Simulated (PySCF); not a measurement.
Gas-phase reaction: 3 BH2 + 2 HCl + BCl2 = 4 BH2Cl

Energies from PySCF, thermal terms from the rigid-rotor harmonic-oscillator model, ideal gas at 1 bar. S°(298 K) at PBE0/def2-TZVP differs from the NASA 1993 table for BH2 (+14 J/mol/K); whether the harmonic model or the table's entry is off was not settled. † marks an energy on the PBE0/def2-TZVP geometry and frequencies; other levels use their own. CCSD(T) freezes the core. 6-31G* has spherical d functions here. Open shells (unrestricted): BH2 (multiplicity 2), BCl2 (multiplicity 2); the rest are closed-shell singlets. B3LYP is the form with VWN-RPA correlation. BH2Cl: computed as isolated molecules; such fragments, hydroxides, amides, oligomers or adducts are transient or little studied in the gas. CCSD(T) isn't extrapolated to the basis-set limit; its ΔH°(298 K) is -1070.0 kJ in def2-SVP and -1057.2 kJ in def2-TZVPP. The harmonic model lacks anharmonicity and excited electronic states, which grow with temperature; levels with a mode under 35 cm⁻¹ are left out.

ΔH° and ΔS° at 298 K: B3LYP/6-31G* -1104 kJ, -289 J/K; B3LYP/def2-TZVP† -1050 kJ, -289 J/K; CCSD(T)/def2-TZVPP† -1057 kJ, -289 J/K; HF/6-31G* -922 kJ, -289 J/K; r2SCAN/def2-TZVP† -1023 kJ, -289 J/K.

### Question
With the heat capacities included, give log10 K (1 bar) at 600, 800, 1200, 1400, 1600 K from B3LYP/6-31G*, B3LYP/def2-TZVP†, CCSD(T)/def2-TZVPP†, HF/6-31G*, r2SCAN/def2-TZVP†.

### Answer
```
T (K)  B3LYP/6-31G*  B3LYP/def2-TZVP†  CCSD(T)/def2-TZVPP†  HF/6-31G*  r2SCAN/def2-TZVP†
-----  ------------  ----------------  -------------------  ---------  -----------------
600            80.7              76.0                 76.6       64.8               73.7
800            56.5              53.0                 53.4       44.5               51.2
1200           32.3              30.0                 30.3       24.3               28.8
1400           25.4              23.4                 23.7       18.5               22.4
1600           20.3              18.6                 18.8       14.2               17.7
```
